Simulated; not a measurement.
Model: Si(100) surface of dimers buckled in the p(2x2) pattern, one row of 4 dimers, 5 layers, bottom layer H-capped and fixed; cell 7.7 x 15.3 Å; Cl adsorbed; about 6 Å thick over the host's atoms, 24 atoms held; the lower dihydride is canted and the layers over it are shifted sideways by a few tenths of an Å, alike in all states. Level of theory: PBE-D3(BJ) (plane waves to 420 eV, PAW). k mesh 2 x 1 x 1. The slab states are spin-polarised. A thicker slab, a larger cell or a denser mesh can move such energies by a tenth of an eV or more. Each barrier is the saddle point's height over the relaxed start (climbing-image NEB, finished by a saddle search where needed); no vibrational corrections are included. The saddle order is not shown. The ends were relaxed from one prepared geometry each.

Elementary step: Cl moves from one Si to another (intradimer). Bonds to break: Si(30)-Cl(56). Bonds to form or keep: Si(28)-Cl(56).

Relaxed start, atoms near the reaction:

```csv
atom,x (Å),y (Å),z (Å)
Si(1),1.999,4.457,7.176
Si(3),4.225,4.491,7.898
Si(5),1.046,6.442,6.386
Si(7),4.694,6.308,6.420
Si(9),2.916,6.299,4.903
Si(11),6.695,6.363,5.142
Si(28),1.762,8.323,7.579
Si(29),1.997,12.179,7.178
Si(30),4.164,8.312,7.542
Si(31),4.227,12.128,7.891
Si(32),1.040,10.198,6.374
Si(34),4.685,10.310,6.413
Si(36),2.906,10.099,4.901
Si(38),6.686,10.222,5.138
Si(40),2.869,8.188,3.565
Cl(56),4.940,8.291,9.487
```

Problem. What does the calculation give for this step?

Solution. Barrier 0.74 eV forward and 0.75 eV back, reaction energy -0.02 eV. The cell's magnetic moment is 1.0 μB at the start and 1.0 μB at the end.

Problem. How long are the bonds that change, at the top of the path?

Solution. 
```json
[
 {"pair": "Si(28)-Cl(56)", "start (Å)": "3.71", "top (Å)": "2.51", "end (Å)": "2.09"},
 {"pair": "Si(30)-Cl(56)", "start (Å)": "2.09", "top (Å)": "2.29", "end (Å)": "3.76"}
]
```
